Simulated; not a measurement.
System: MoF₂ (charge 0, quintet). The spin state was set by rule; other spins were not relaxed. 
Coordinates optimised at B3LYP-D3(BJ)/def2-TZVP:
```
Mo
F 1 1.8819
F 1 1.8819 2 135.42
```
Charge 0, spin multiplicity 5.

Dipole moments at this geometry, in debye (magnitudes).

```tsv
level	program	dipole (D)
SVWN5/def2-TZVPD	unnamed code	…
PBE/def2-TZVPD	unnamed code	1.74
BLYP/def2-TZVPD	unnamed code	1.77
r2SCAN/def2-TZVPD	unnamed code	1.87
B97M-V/def2-TZVPD	unnamed code	2.05
B3LYP/def2-TZVPD	unnamed code	2.08
PBE0/def2-TZVPD	unnamed code	2.11
BHLYP/def2-TZVPD	unnamed code	2.50
r2SCANh/def2-TZVPD	unnamed code	2.01
HSE06/def2-TZVPD	unnamed code	2.11
CAM-B3LYP/def2-TZVPD	unnamed code	2.22
LC-wPBE/def2-TZVPD	unnamed code	2.23
wB97M-V/def2-TZVPD	unnamed code	2.16
CCSD(T)/def2-SVPD	unnamed code	…
```

Fill in the missing entries.


- SVWN5/def2-TZVPD, dipole (D): 1.72
- CCSD(T)/def2-SVPD, dipole (D): 2.31
